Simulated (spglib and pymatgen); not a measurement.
Space group Cc (No. 9); a = 9.6253 Å, b = 16.7146 Å, c = 7.6230 Å, α = γ = 90.00°, β = 90.17°

```json
[
 {"atom": "Na", "site": "4a", "symmetry": "1", "x": "0.2932", "y": "0.2348", "z": "0.8840"},
 {"atom": "Na", "site": "4a", "symmetry": "1", "x": "0.2028", "y": "0.0690", "z": "0.2092"},
 {"atom": "Na", "site": "4a", "symmetry": "1", "x": "0.2963", "y": "0.5726", "z": "0.2231"},
 {"atom": "Na", "site": "4a", "symmetry": "1", "x": "0.0056", "y": "0.1390", "z": "0.7187"},
 {"atom": "Sr", "site": "4a", "symmetry": "1", "x": "0.2060", "y": "0.2614", "z": "0.3882"},
 {"atom": "Sr", "site": "4a", "symmetry": "1", "x": "0.4935", "y": "0.0288", "z": "0.8870"},
 {"atom": "Ti", "site": "4a", "symmetry": "1", "x": "0.0046", "y": "0.6682", "z": "0.4979"},
 {"atom": "As", "site": "4a", "symmetry": "1", "x": "0.2117", "y": "0.4055", "z": "0.1067"},
 {"atom": "As", "site": "4a", "symmetry": "1", "x": "0.2888", "y": "0.0954", "z": "0.5961"},
 {"atom": "As", "site": "4a", "symmetry": "1", "x": "0.4987", "y": "0.6916", "z": "0.1004"},
 {"atom": "As", "site": "4a", "symmetry": "1", "x": "0.4989", "y": "0.1642", "z": "0.1709"}
]
```

Problem. Decompose the zone-centre vibrations into irreducible representations and say which are IR or Raman active.

Solution. Point group m, 22 atoms in the primitive cell, 66 modes. Γ = 33A' + 33A''. Acoustic: 2A' + A''. IR active: 31A' + 32A''. Raman active: 31A' + 32A''. Silent: none. (Labels as in phonopy's character tables, standard setting.)

Coordinates from mp-1221156 of the Materials Project (computed, not measured). Worked out with spglib and pymatgen to 0.01 Å.
